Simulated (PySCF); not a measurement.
Gas-phase reaction: SnH₄ + 2 H₂O = Sn(OH)₂ + 6 H

Energies from PySCF (xtb for GFN2), thermal terms from the rigid-rotor harmonic-oscillator model, ideal gas at 1 bar. † marks an energy on the PBE0/def2-TZVP geometry and frequencies; other levels use their own. MP2 freezes the core. Open shells (unrestricted): H (multiplicity 2); the rest are closed-shell singlets. GFN2 has no spin-polarisation term. Sn: scalar-relativistic def2 core potential, no spin-orbit coupling. Sn(OH)₂: computed as isolated molecules; such fragments, hydroxides, amides, oligomers or adducts are transient or little studied in the gas. MP2 isn't extrapolated to the basis-set limit; its ΔH°(298 K) is 1129.8 kJ in def2-SVP and 1161.8 kJ in def2-TZVPP. The harmonic model lacks anharmonicity and excited electronic states, which grow with temperature; levels with a mode under 35 cm⁻¹ are left out. Internal rotation in Sn(OH)₂ is treated as a harmonic vibration of one conformer, which makes the entropy rough.

```json
[
 {"level": "GFN2-xTB", "ΔE electronic, kJ": "1473", "ΔH°(298 K), kJ": "1383", "ΔS°(298 K), J/K": "389", "ΔG°(1200 K), kJ": "861"},
 {"level": "HF/def2-TZVP†", "ΔE electronic, kJ": "1053", "ΔH°(298 K), kJ": "959", "ΔS°(298 K), J/K": "377", "ΔG°(1200 K), kJ": "454"},
 {"level": "MP2/def2-TZVPP†", "ΔE electronic, kJ": "1255", "ΔH°(298 K), kJ": "1162", "ΔS°(298 K), J/K": "377", "ΔG°(1200 K), kJ": "657"},
 {"level": "PBE0/def2-QZVP†", "ΔE electronic, kJ": "1300", "ΔH°(298 K), kJ": "1207", "ΔS°(298 K), J/K": "377", "ΔG°(1200 K), kJ": "702"},
 {"level": "r2SCAN/def2-TZVP†", "ΔE electronic, kJ": "1296", "ΔH°(298 K), kJ": "1203", "ΔS°(298 K), J/K": "377", "ΔG°(1200 K), kJ": "698"},
 {"level": "LDA/def2-TZVP†", "ΔE electronic, kJ": "1411", "ΔH°(298 K), kJ": "1317", "ΔS°(298 K), J/K": "377", "ΔG°(1200 K), kJ": "812"},
 {"level": "ωB97M-V/def2-TZVP†", "ΔE electronic, kJ": "1324", "ΔH°(298 K), kJ": "1231", "ΔS°(298 K), J/K": "377", "ΔG°(1200 K), kJ": "726"}
]
```
ΔH° is lowest at HF/def2-TZVP† and highest at GFN2-xTB. No reference value is set beside these.
